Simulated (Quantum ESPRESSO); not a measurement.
Quantum ESPRESSO 7.5, DFT, PBE, plane waves, SSSP 1.1.2 efficiency PBE: diamond-structure Si, atoms displaced (Si24), 24 atoms. Basis and mesh were picked for this test and aren't claimed converged.

```
Item                                                     Value
----------------------------  --------------------------------
cell                          5.43, 5.43, 16.29 Å; 90, 90, 90°
distance to the nearest atom                    2.07 to 2.34 Å
task                                                       scf
k mesh                                                   3×3×1
ecutwfc                                                  45 Ry
ecutrho                                                 360 Ry
occupations                                              fixed
conv_thr                                            2.4e-08 Ry
tprnfor                                                   true
tstress                                                  false
k-point pools (-nk)                                          2
diagonalization                                david (default)
k-points computed                                            5
bands                                                       48
electrons                                                   96
G-vectors of the density                                373797
FFT grid                                             64×64×192
```

One run each.

All on 8 ranks. Base settings, kept where nothing else is said: mixing_mode = plain (default), mixing_beta = 0.7 (default), mixing_ndim = 8 (default). The settings tried:
- mixing_mode = TF, mixing_beta = 0.2
- mixing_mode = local-TF
- mixing_mode = local-TF, mixing_beta = 0.2
- mixing_ndim = 4
- mixing_beta = 0.4
- mixing_mode = TF, mixing_beta = 1
- mixing_mode = TF
- the base settings
- mixing_ndim = 2
- mixing_mode = local-TF, mixing_beta = 0.4
- mixing_ndim = 16
- mixing_beta = 1
- mixing_beta = 0.1
- mixing_mode = TF, mixing_beta = 0.4
- mixing_mode = TF, mixing_beta = 0.1
- mixing_mode = local-TF, mixing_beta = 0.1
- mixing_beta = 0.2

Q: Name the extremes by SCF iterations: fewest, most, and any that don't converge.

A: Fewest SCF iterations, with those close behind: mixing_mode = TF, mixing_beta = 1 (11); mixing_mode = TF (14). Most among those that reach the base run's result: mixing_mode = local-TF, mixing_beta = 0.1 (37); mixing_beta = 0.1 (33). All converged.

| setting | SCF iterations | end |
|---|---|---|
| mixing_mode = TF, mixing_beta = 1 | 11 | converged |
| mixing_mode = TF | 14 | converged |
| the base settings | 15 | converged |
| mixing_mode = local-TF | 15 | converged |
| mixing_ndim = 16 | 15 | converged |
| mixing_beta = 0.4 | 17 | converged |
| mixing_beta = 1 | 17 | converged |
| mixing_mode = TF, mixing_beta = 0.4 | 19 | converged |
| mixing_mode = local-TF, mixing_beta = 0.4 | 19 | converged |
| mixing_ndim = 4 | 21 | converged |
| mixing_mode = TF, mixing_beta = 0.2 | 23 | converged |
| mixing_mode = local-TF, mixing_beta = 0.2 | 28 | converged |
| mixing_mode = TF, mixing_beta = 0.1 | 30 | converged |
| mixing_beta = 0.2 | 32 | converged |
| mixing_ndim = 2 | 32 | converged |
| mixing_beta = 0.1 | 33 | converged |
| mixing_mode = local-TF, mixing_beta = 0.1 | 37 | converged |
